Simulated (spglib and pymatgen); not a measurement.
Li$_{2}$H$_{2}$Pt: a form to analyse

An unreduced description of a crystal follows.

```yaml
crystal:
  lattice:
    - [-1.51059, -1.61422, -5.01210]
    - [-3.02118, 0.00000, 0.00000]
    - [3.02118, 0.00000, -10.02420]
  atoms:
    - { symbol: H, position: [0.15317, 0.39875, 0.32463] }
    - { symbol: H, position: [0.15317, 0.06929, 0.99517] }
    - { symbol: Li, position: [0.15317, 0.87234, 0.79822] }
    - { symbol: Li, position: [0.15317, 0.59570, 0.52158] }
    - { symbol: Pt, position: [0.15317, 0.23402, 0.15990] }
```

**Question.** Reduce this cell to its standard setting and name the space group.

**Answer.** Orthorhombic, point group mmm, Pearson symbol oI10; the primitive cell holds 5 atoms. Sites, in one of the equivalent choices of origin:

Space group Immm (No. 71); a = 3.021 Å, b = 3.228 Å, c = 10.024 Å, α = β = γ = 90.00°

| atom | site | symmetry | x | y | z |
|---|---|---|---|---|---|
| Li | 4i | mm2 | 0.0000 | 0.0000 | 0.3617 |
| H | 4i | mm2 | 0.0000 | 0.0000 | 0.1647 |
| Pt | 2a | mmm | 0.0000 | 0.0000 | 0.0000 |

Structure: Materials Project mp-644136, relaxed with DFT. (spglib and pymatgen; tolerance 0.01 Å.)
